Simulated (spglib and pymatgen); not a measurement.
Total pair distribution g(r) of the ideal crystal, all pairs weighted alike, broadened by a Gaussian of σ = 0.08 Å:

```tsv
r (Å)	g(r)
2.4	0.00
2.5	0.09
2.6	0.93
2.7	2.61
2.8	2.82
2.9	2.45
3.0	3.92
3.1	3.65
3.2	1.79
3.3	0.94
3.4	0.67
3.5	0.17
3.6	0.01
3.7	0.03
3.8	0.29
3.9	0.71
4.0	0.69
4.1	0.32
4.2	0.24
4.3	0.21
4.4	0.52
4.5	1.06
4.6	1.34
4.7	1.37
4.8	0.78
4.9	0.88
5.0	1.50
5.1	1.65
5.2	1.58
5.3	1.37
5.4	1.52
5.5	1.64
5.6	1.70
5.7	1.18
5.8	0.74
5.9	0.93
6.0	0.97
```

Pick the candidate that matches the pair distribution.
A) Mg3Au, P-3c1 (No. 165), a = b = 7.9819 Å, c = 8.4351 Å, α = β = 90.00°, γ = 120.00°
B) ZrAu4, Pnma (No. 62), a = 5.0794 Å, b = 4.9308 Å, c = 14.4529 Å, α = β = γ = 90.00°
C) MgSe, F-43m (No. 216), a = b = c = 5.9379 Å, α = β = γ = 90.00°

A, Mg3Au, P-3c1 (No. 165), a = b = 7.9819 Å, c = 8.4351 Å, α = β = 90.00°, γ = 120.00°

Other candidates: ZrAu4, DFT-relaxed, Materials Project mp-17813; MgSe, DFT-relaxed, Materials Project mp-13031.

The structure is the DFT-relaxed one (GGA, GGA+U or r2SCAN) of Materials Project entry mp-1557. Analysis: spglib and pymatgen, 0.01 Å.
